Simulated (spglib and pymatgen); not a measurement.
Space group I4/mmm (No. 139); a = b = 3.8776 Å, c = 7.9366 Å, α = β = γ = 90.00°

| atom | site | symmetry | x | y | z |
|---|---|---|---|---|---|
| Tc | 2a | 4/mmm | 0.0000 | 0.0000 | 0.0000 |
| Pt | 4d | -4m2 | 0.0000 | 0.5000 | 0.2500 |
| Pt | 2b | 4/mmm | 0.0000 | 0.0000 | 0.5000 |

### Question
Do the factor-group analysis of the Γ-point phonons.

### Answer
Point group 4/mmm, 4 atoms in the primitive cell, 12 modes. Γ = B1g + Eg + 3A2u + 3Eu. Acoustic: A2u + Eu. IR active: 2A2u + 2Eu. Raman active: B1g + Eg. Silent: none. (Labels as in phonopy's character tables, standard setting.)

Structure: Materials Project mp-972326, relaxed with DFT. Analysis: spglib and pymatgen, 0.01 Å.
